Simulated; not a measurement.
## What each level gives and costs: La4S7 (P1, 11 atoms in the cell)

Cell: a = 9.0277 Å, b = 9.0277 Å, c = 9.0277 Å, α = 142.74°, β = 142.74°, γ = 53.72°.

Program: an electronic-structure code, default PAW files made with PBE; each row names its functional.

Base settings: kpoints.mp_grid.grid = 3 3 4; kpoints.mp_grid.shift = 0.5 0.5 0.5; hamiltonian.xc = pbesol; hamiltonian.pseudopotentials = {kind: paw} (the program's default PAW files); scf.occupations.method = methfessel_paxton; scf.occupations.width = 0.1 eV.

Differences are taken from r2SCAN, a reference of convenience: it is no measurement, and no ranking of the functionals follows.

Core times come from one kind of shared machine and are given to one figure; runs under 30 s give none.

The starting cell comes from a database of computed structures (which also holds hypothetical and non-ambient phases and stackings), without a prior relaxation at this level. Its atoms were displaced at random from the sites of space group no. 121. In the base run, forces exceed 1 eV/Å. The program's pressure includes its estimate of the finite-basis (Pulay) stress.

```tsv
level	pressure less reference (GPa)	largest difference in the force on any atom (eV/Å)	core time / reference (rough)
LDA (PW92)	-5.19	0.254	0.4
BLYP	4.27	0.081	0.4
PBEsol	-3.46	0.214	0.4
r2SCAN	0.00	0.000	1
```

Left out of this page: 2 runs of the series held back from this collection.

Keys are those of the program.
